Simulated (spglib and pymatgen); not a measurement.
## TiPd structure problem

TiPd: orthorhombic, a = 4.5704 Å, b = 2.7751 Å, c = 4.8758 Å, α = 90.00°, β = 90.00°, γ = 90.00°.

### Question
Give the spacings of the planes (2 -1 2) and (331) and the angle between them.

### Answer
d(2 -1 2) = 1.429 Å, d(331) = 0.780 Å, angle between normals 91.2°; both lie in the zone [-7 4 9].

### Question
Give the spacings of the planes (1 -2 2) and (210) and the angle between them.

### Answer
d(1 -2 2) = 1.166 Å, d(210) = 1.764 Å, angle between normals 109.7°; both lie in the zone [-2 4 5].

### Question
Compute d for (0 -1 3) and (3 -1 0) and their interplanar angle.

### Answer
d(0 -1 3) = 1.402 Å, d(3 -1 0) = 1.335 Å, angle between normals 75.9°; both lie in the zone [131].

Structure: Materials Project mp-980094, relaxed with DFT. By spglib and pymatgen, symprec 0.01 Å.
